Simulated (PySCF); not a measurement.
Gas-phase reaction: ZnH2 + 2 Cl = ZnCl2 + 2 H

Energies from PySCF, thermal terms from the rigid-rotor harmonic-oscillator model, ideal gas at 1 bar. † marks an energy on the PBE0/def2-TZVP geometry and frequencies. CCSD(T) freezes the core. Open shells (unrestricted): Cl (multiplicity 2), H (multiplicity 2); the rest are closed-shell singlets. Spin-orbit splitting is ignored; it lowers the true energy and changes the entropy of Cl. Zn: all electrons, no relativistic terms. ZnH2: computed as isolated molecules; such fragments, hydroxides, amides, oligomers or adducts are transient or little studied in the gas. CCSD(T) isn't extrapolated to the basis-set limit.

ωB97X-V/def2-TZVP† gives ΔH°(298 K) = -229 kJ.

Question: What do CCSD(T)/def2-SVP†, M06-2X/def2-TZVP†, ωB97M-V/def2-TZVP† give?

Answer: CCSD(T)/def2-SVP†: -188 kJ; M06-2X/def2-TZVP†: -257 kJ; ωB97M-V/def2-TZVP†: -228 kJ. For scale, ΔH°(298 K) is -229 kJ at this level, -228 kJ at ωB97M-V/def2-TZVP†, and runs from -278 to -184 kJ over the 19 levels computed.
